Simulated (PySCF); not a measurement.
Gas-phase reaction: 5 CH₃SH + C₃H₄ (propyne) → S + 4 (CH₃)₂S

Computed with PySCF and rigid-rotor harmonic-oscillator thermochemistry at 1 bar. † marks an energy on the PBE0/def2-TZVP geometry and frequencies; other levels use their own. 6-31G* has spherical d functions here. Open shells (unrestricted): S (multiplicity 3); the rest are closed-shell singlets. Spin-orbit splitting is ignored; it lowers the true energy and changes the entropy of S.

```
level               ΔH°(298 K), kJ
------------------  --------------
BLYP/def2-TZVP†                 92
HF/6-31G*                      -93
HF/def2-TZVP†                  -29
M06-2X/def2-TZVP†       (withheld)
PBE/def2-SVP                    47
PBE/def2-TZVP†                  57
PBE0/def2-QZVP†                 35
PBE0/def2-SVP†          (withheld)
PBE0/def2-TZVP          (withheld)
r2SCAN/def2-TZVP†               36
ωB97M-V/def2-TZVP†      (withheld)
```

Question: Some entries are withheld; supply them.

Answer: 
- M06-2X/def2-TZVP†, ΔH°(298 K), kJ: 44
- PBE0/def2-SVP†, ΔH°(298 K), kJ: 23
- PBE0/def2-TZVP, ΔH°(298 K), kJ: 30
- ωB97M-V/def2-TZVP†, ΔH°(298 K), kJ: 51
